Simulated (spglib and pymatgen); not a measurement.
## CeTiGe₃ structure problem

A powder of CeTiGe₃ is hexagonal.

Simulated powder pattern, Cu Kα, λ = 1.54184 Å (kinematic, ideal powder, no thermal factors, no anomalous dispersion; the 18 strongest lines at most, above 1 %, up to 2θ = 90°):

```tsv
2θ (°)	I/Imax (%)
28.57	22
30.37	34
33.10	12
34.70	23
36.55	100
44.28	6.8
45.54	31
47.03	16
53.09	9.9
58.07	26
59.13	15
63.19	6.8
64.01	5.7
65.98	5.7
67.92	10
70.41	8.3
71.55	8.7
84.73	9.4
```

**Question.** What lattice and cell parameters give these lines?

**Answer.** Centring P, a = 6.250 Å, b = 6.250 Å, c = 5.885 Å, α = 90.00°, β = 90.00°, γ = 120.00°. Lines: 28.57° (1 1 -2 0), 30.37° (0002), 33.10° (2 0 -2 0), 34.70° (1 0 -1 2), 36.55° (2 0 -2 1), 44.28° (2 1 -3 0), 45.54° (2 0 -2 2), 47.03° (2 1 -3 1), 53.09° (3 0 -3 1), 58.07° (2 0 -2 3), 59.13° (2 2 -4 0), 63.19° (0004), 64.01° (3 1 -4 1), 65.98° (2 1 -3 3), 67.92° (2 2 -4 2), 70.41° (3 1 -4 2), 71.55° (4 0 -4 1), 84.73° (3 2 -5 2). The structure behind the pattern has space group P6₃/mmc (No. 194); the lines alone need not fix it.

The structure is the DFT-relaxed one (GGA, GGA+U or r2SCAN) of Materials Project entry mp-1205531. (spglib and pymatgen; tolerance 0.01 Å.)
